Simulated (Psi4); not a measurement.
C3H12AlN, charge +1, doublet, geometry from GFN2-xTB (such geometries of metal compounds can be far from the true shape) (a state made from the parent by changing its charge; the spin is typed, not shown lowest). Base run: B3LYP/3-21G in Psi4.

Geometry (Å):
```xyz
17

Al    -0.1421     0.0696     0.1177
C      0.0591     2.0624    -0.1358
H      1.0552     2.3970     0.1579
H     -0.6745     2.5602     0.4990
H     -0.1307     2.3459    -1.1722
C      0.4240    -0.6568     1.9142
H      1.3945    -0.2556     2.2100
H      0.4679    -1.7469     1.9009
H     -0.3172    -0.3492     2.6526
C     -1.7902    -0.7652    -0.6964
H     -2.6575    -0.4232    -0.1309
H     -1.7464    -1.8539    -0.6384
H     -1.9124    -0.4594    -1.7365
N      1.3374    -0.6552    -1.1071
H      1.3639    -1.6767    -1.1200
H      2.2669    -0.3440    -0.8179
H      1.2192    -0.3553    -2.0769
```
Charge +1, spin multiplicity 2.
Orbitals are unrestricted.
All else is at Psi4's defaults (density fitting, Cartesian functions).

Variants of this job, named by their change:

```
change                                                             basis functions      E (Eh)
-----------------------------------------------------------------  ---------------  ----------
base                                                                            73  -416.21899
basis = cc-pVDZ-DK; relativity = none (with scf_type pk)                       134  -418.40941
basis = cc-pVDZ-DK; relativity = spin-free X2C (with scf_type pk)              134  -419.00112
```

Absolute energies of different levels of theory aren't comparable as measures of quality.

Open shells are given as the SCF converged; they aren't shown to be the lowest states, and a large step between rows can be another state.

Basis sets contracted for a relativistic Hamiltonian are a mismatch without it, so the rows without relativity aren't non-relativistic limits. No row has spin-orbit coupling; sets with core potentials leave out the core electrons.
